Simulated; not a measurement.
Species: C$_{2}$H$_{5}$B, SMILES `C=BC` (charge 0, multiplicity 1).

Give a relaxed geometry from B3LYP-D3(BJ)/def2-TZVP run with an electronic-structure code.

the end point of this relaxation (outside a Z-matrix the atoms follow the SMILES, hydrogens last).
Cartesian coordinates (Å) in one orientation:
```xyz
8

C      1.626    -0.030    -0.106
B      0.248     0.022    -0.077
C     -1.277     0.042    -0.069
H      2.251     0.762     0.293
H      2.168    -0.869    -0.529
H     -1.613    -0.880    -0.560
H     -1.697     0.873    -0.640
H     -1.704     0.041     0.936
```
